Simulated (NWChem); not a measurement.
# CH6FNSi; SMILES CN[SiH2]F

```xyz
10

Si    -0.4892    -0.6844    -0.1380
F      0.7542    -1.6835     0.2101
N     -0.2917     0.9143     0.4292
C      0.5237     1.9408    -0.1782
H     -0.5722    -0.6536    -1.6225
H     -1.6826    -1.2625     0.5337
H     -0.5689     1.1166     1.3837
H      0.0210     2.9226    -0.1584
H      1.5129     2.0587     0.3009
H      0.7039     1.6952    -1.2364
```
Atoms are numbered in this order, from 1.

Computed with NWChem. Structure relaxed at the PBE0/def2-SVP level. GIAO values for the isolated, static molecule; σ is the absolute isotropic shielding, δ = σ(reference) − σ with the isolated reference molecule computed at the same levels (13C: tetramethylsilane, 19F: trichlorofluoromethane, 1H: tetramethylsilane, 15N: ammonia, 29Si: tetramethylsilane).

Problem. Among these, which level gives the highest value of “δ C4 (ppm)”?
A. PBE0/pcSseg-1
B. LDA (Slater exchange, VWN5)/pcSseg-1
C. KT2/pcSseg-1

Solution. C, KT2/pcSseg-1. Values: PBE0/pcSseg-1 32.4; LDA (Slater exchange, VWN5)/pcSseg-1 33.0; KT2/pcSseg-1 34.4
